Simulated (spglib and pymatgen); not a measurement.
Simulated powder pattern, Cu Kα1, λ = 1.54056 Å (kinematic, ideal powder, no thermal factors, no anomalous dispersion; the 14 strongest lines at most, above 1 %, up to 2θ = 90°):

```json
[
 {"2θ (°)": "29.95", "I/Imax (%)": "54"},
 {"2θ (°)": "35.57", "I/Imax (%)": "24"},
 {"2θ (°)": "36.46", "I/Imax (%)": "100"},
 {"2θ (°)": "39.25", "I/Imax (%)": "58"},
 {"2θ (°)": "45.52", "I/Imax (%)": "6.2"},
 {"2θ (°)": "54.00", "I/Imax (%)": "28"},
 {"2θ (°)": "56.26", "I/Imax (%)": "5.8"},
 {"2θ (°)": "56.71", "I/Imax (%)": "19"},
 {"2θ (°)": "65.46", "I/Imax (%)": "11"},
 {"2θ (°)": "68.35", "I/Imax (%)": "14"},
 {"2θ (°)": "68.76", "I/Imax (%)": "13"},
 {"2θ (°)": "69.32", "I/Imax (%)": "29"},
 {"2θ (°)": "84.40", "I/Imax (%)": "6.0"},
 {"2θ (°)": "88.39", "I/Imax (%)": "7.0"}
]
```

**Question.** To which candidate does the pattern belong?
(A) NdCoGe3, I4mm (No. 107), a = b = 4.2915 Å, c = 9.8177 Å, α = β = γ = 90.00°
(B) NdInPt4, F-43m (No. 216), a = b = c = 7.6607 Å, α = β = γ = 90.00°
(C) NdIn5Co, P4/mmm (No. 123), a = b = 4.5870 Å, c = 7.5654 Å, α = β = γ = 90.00°
(D) Nd(CoSi)2, I4/mmm (No. 139), a = b = 3.9179 Å, c = 9.9728 Å, α = β = γ = 90.00°

**Answer.** C, NdIn5Co, P4/mmm (No. 123), a = b = 4.5870 Å, c = 7.5654 Å, α = β = γ = 90.00°

Other candidates: NdCoGe3, DFT-relaxed, Materials Project mp-14625; Nd(CoSi)2, DFT-relaxed, Materials Project mp-4228; NdInPt4, DFT-relaxed, Materials Project mp-1071890.

Structure: Materials Project mp-1078125, relaxed with DFT. Analysis: spglib and pymatgen, 0.01 Å.
